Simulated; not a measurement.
The band gap in a series of structures.

Cell A: HfO2 (P2₁/c), 96 atoms in the cell, the relaxed perfect crystal repeated, atoms not moved again, k-point mesh 2×2×2 on the run's own vectors.

Cell B: a supercell of 96 sites of HfO2 (P2₁/c) with Si off the lattice sites (4 O at 1.82–2.39 Å and 1 Hf at 2.44 Å); spin state with PBE: run without spin, k-point mesh 2×2×2.
```yaml
crystal:
  lattice:
    - [10.32221, 0.00000, -0.01022]
    - [0.00000, 10.42374, 0.00000]
    - [-1.78579, 0.00000, 10.55442]
  atoms:
    - { symbol: Hf, position: [0.13755, 0.22815, 0.35239] }
    - { symbol: Hf, position: [0.36088, 0.27082, 0.14386] }
    - { symbol: Hf, position: [0.36080, 0.47887, 0.39357] }
    - { symbol: Hf, position: [0.13542, 0.02212, 0.10154] }
    - { symbol: O, position: [0.22139, 0.37331, 0.48661] }
    - { symbol: O, position: [0.27254, 0.12863, 0.00580] }
    - { symbol: O, position: [0.27480, 0.12051, 0.25598] }
    - { symbol: O, position: [0.22382, 0.37800, 0.23633] }
    - { symbol: O, position: [0.03184, 0.16346, 0.17651] }
    - { symbol: O, position: [0.46482, 0.33483, 0.32476] }
    - { symbol: O, position: [0.46573, 0.41399, 0.07558] }
    - { symbol: O, position: [0.03905, 0.08300, 0.42490] }
    - { symbol: Hf, position: [0.14082, 0.23169, 0.85234] }
    - { symbol: Hf, position: [0.36013, 0.27374, 0.64200] }
    - { symbol: Hf, position: [0.36047, 0.48045, 0.89490] }
    - { symbol: Hf, position: [0.16250, 0.01431, 0.59740] }
    - { symbol: O, position: [0.22434, 0.37070, 0.98710] }
    - { symbol: O, position: [0.28492, 0.13370, 0.50293] }
    - { symbol: O, position: [0.28136, 0.12425, 0.75483] }
    - { symbol: O, position: [0.21848, 0.37661, 0.73601] }
    - { symbol: O, position: [0.02269, 0.16780, 0.66589] }
    - { symbol: O, position: [0.46135, 0.33917, 0.82261] }
    - { symbol: O, position: [0.46449, 0.41691, 0.57301] }
    - { symbol: O, position: [0.02390, 0.09984, 0.93118] }
    - { symbol: Hf, position: [0.13730, 0.72791, 0.35106] }
    - { symbol: Hf, position: [0.36119, 0.77092, 0.14318] }
    - { symbol: Hf, position: [0.36561, 0.97928, 0.38982] }
    - { symbol: Hf, position: [0.13662, 0.52097, 0.10264] }
    - { symbol: O, position: [0.22967, 0.86976, 0.48174] }
    - { symbol: O, position: [0.27509, 0.62950, 0.00997] }
    - { symbol: O, position: [0.27462, 0.62100, 0.25919] }
    - { symbol: O, position: [0.22455, 0.87793, 0.23434] }
    - { symbol: O, position: [0.03284, 0.66524, 0.17146] }
    - { symbol: O, position: [0.46777, 0.83557, 0.32329] }
    - { symbol: O, position: [0.46137, 0.91549, 0.07410] }
    - { symbol: O, position: [0.03272, 0.58507, 0.42112] }
    - { symbol: Hf, position: [0.13647, 0.72741, 0.85196] }
    - { symbol: Hf, position: [0.36841, 0.76616, 0.64242] }
    - { symbol: Hf, position: [0.35895, 0.97663, 0.89067] }
    - { symbol: Hf, position: [0.13563, 0.52182, 0.60245] }
    - { symbol: O, position: [0.21984, 0.87267, 0.98296] }
    - { symbol: O, position: [0.27386, 0.62797, 0.50876] }
    - { symbol: O, position: [0.27457, 0.61653, 0.75814] }
    - { symbol: O, position: [0.23903, 0.86796, 0.73216] }
    - { symbol: O, position: [0.03276, 0.66877, 0.66985] }
    - { symbol: O, position: [0.46871, 0.83268, 0.82791] }
    - { symbol: O, position: [0.46600, 0.91547, 0.57418] }
    - { symbol: O, position: [0.03773, 0.57812, 0.92127] }
    - { symbol: Hf, position: [0.63674, 0.22889, 0.35376] }
    - { symbol: Hf, position: [0.86107, 0.27078, 0.14613] }
    - { symbol: Hf, position: [0.86184, 0.47893, 0.39470] }
    - { symbol: Hf, position: [0.63408, 0.01988, 0.10515] }
    - { symbol: O, position: [0.72108, 0.37235, 0.48750] }
    - { symbol: O, position: [0.76939, 0.12825, 0.01534] }
    - { symbol: O, position: [0.77504, 0.12169, 0.26389] }
    - { symbol: O, position: [0.72395, 0.37866, 0.23846] }
    - { symbol: O, position: [0.53232, 0.16452, 0.17397] }
    - { symbol: O, position: [0.96520, 0.33473, 0.32673] }
    - { symbol: O, position: [0.96589, 0.41359, 0.07628] }
    - { symbol: O, position: [0.53721, 0.08326, 0.42238] }
    - { symbol: Hf, position: [0.63000, 0.23125, 0.85676] }
    - { symbol: Hf, position: [0.85211, 0.27795, 0.64510] }
    - { symbol: Hf, position: [0.86242, 0.47772, 0.89592] }
    - { symbol: Hf, position: [0.63750, 0.02296, 0.60736] }
    - { symbol: O, position: [0.72414, 0.37137, 0.98903] }
    - { symbol: O, position: [0.77594, 0.12965, 0.51401] }
    - { symbol: O, position: [0.76032, 0.13163, 0.76575] }
    - { symbol: O, position: [0.72012, 0.38352, 0.73939] }
    - { symbol: O, position: [0.52953, 0.16727, 0.67086] }
    - { symbol: O, position: [0.96468, 0.33572, 0.82323] }
    - { symbol: O, position: [0.96142, 0.41817, 0.57588] }
    - { symbol: O, position: [0.52994, 0.08489, 0.92376] }
    - { symbol: Hf, position: [0.63916, 0.72959, 0.35416] }
    - { symbol: Hf, position: [0.86117, 0.77249, 0.14558] }
    - { symbol: Hf, position: [0.86309, 0.98126, 0.39553] }
    - { symbol: Hf, position: [0.63714, 0.52129, 0.10396] }
    - { symbol: O, position: [0.72920, 0.87221, 0.49229] }
    - { symbol: O, position: [0.77650, 0.62757, 0.01194] }
    - { symbol: O, position: [0.77508, 0.62204, 0.26163] }
    - { symbol: O, position: [0.72440, 0.87987, 0.24113] }
    - { symbol: O, position: [0.53400, 0.66525, 0.17341] }
    - { symbol: O, position: [0.96615, 0.83573, 0.32744] }
    - { symbol: O, position: [0.96344, 0.91660, 0.07645] }
    - { symbol: O, position: [0.53165, 0.58764, 0.42238] }
    - { symbol: Hf, position: [0.63859, 0.72845, 0.85739] }
    - { symbol: Hf, position: [0.85561, 0.76678, 0.65107] }
    - { symbol: Hf, position: [0.85164, 0.98290, 0.89824] }
    - { symbol: Hf, position: [0.63603, 0.52141, 0.60235] }
    - { symbol: O, position: [0.71837, 0.86854, 0.99371] }
    - { symbol: O, position: [0.77366, 0.62903, 0.51137] }
    - { symbol: O, position: [0.77652, 0.62117, 0.76064] }
    - { symbol: O, position: [0.71488, 0.87739, 0.74209] }
    - { symbol: O, position: [0.53667, 0.66178, 0.67621] }
    - { symbol: O, position: [0.95826, 0.81570, 0.83801] }
    - { symbol: O, position: [0.97179, 0.91790, 0.57978] }
    - { symbol: O, position: [0.53308, 0.58419, 0.92482] }
    - { symbol: Si, position: [0.99247, 0.01076, 0.73023] }
```

Plane-wave PAW calculations with the program, its default PAW set, cutoff 420 eV, 500 eV for r2SCAN. The structures are at rest with PBE, within the held lattices; other levels are single points on them. Neutral cells; Fermi-Dirac smearing of at most 0.05 eV in the solids, energies taken to zero width. The lattices are those relaxed with PBE, so at other levels the solids can be strained, which adds to the spread. Larger cells are relaxed from a start prepared with the learned potential CHGNet till forces fall under 0.03 eV/Å, which some starts already meet. Cells are local rest points, mostly with their start's symmetry. Spin-orbit coupling is left out. No correction for cell size. A dispersion term ran beside these levels; it doesn't touch the electrons. Gaps are highest filled to lowest empty Kohn-Sham level on the run's k-point mesh, states of defects and surfaces included; edges off the mesh make the true gap smaller, and under 0.08 eV counts as none; a gap is called direct where the least direct separation is within 0.02 eV of it.

### Question
Give the band gap (eV) at the level r2SCAN, cell by cell.

### Answer
```
cell  r2SCAN
----  ------
A       4.54
B       1.77
```

With r2SCAN the value of A exceeds that of B by 2.77 eV.

### Question
How do the other levels compare?

### Answer
```csv
cell,PBE
A,4.04
B,1.50
```

With PBE the value of A exceeds that of B by 2.54 eV.
